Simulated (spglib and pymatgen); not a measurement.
```yaml
crystal:
  lattice:
    - [3.33010, 0.00000, 0.00000]
    - [0.00000, 3.76268, 0.00000]
    - [0.00000, 0.00000, 8.12659]
  atoms:
    - { symbol: V, position: [0.50000, 0.00000, 0.11372] }
    - { symbol: V, position: [0.00000, 0.50000, 0.88628] }
    - { symbol: Cl, position: [0.50000, 0.50000, 0.67777] }
    - { symbol: Cl, position: [0.00000, 0.00000, 0.32223] }
    - { symbol: O, position: [0.00000, 0.00000, 0.95779] }
    - { symbol: O, position: [0.50000, 0.50000, 0.04221] }
```

### Question
Give it as an XYZ file.

### Answer

```xyz
6
Lattice="3.3301 0.0000 0.0000 0.0000 3.7627 0.0000 0.0000 0.0000 8.1266" Properties=species:S:1:pos:R:3 pbc="T T T"
V      1.6650     0.0000     0.9242
V      0.0000     1.8813     7.2024
Cl     1.6650     1.8813     5.5080
Cl     0.0000     0.0000     2.6186
O      0.0000     0.0000     7.7836
O      1.6650     1.8813     0.3430
```

Structure: Materials Project mp-23061, relaxed with DFT. Analysis: spglib and pymatgen, 0.01 Å.
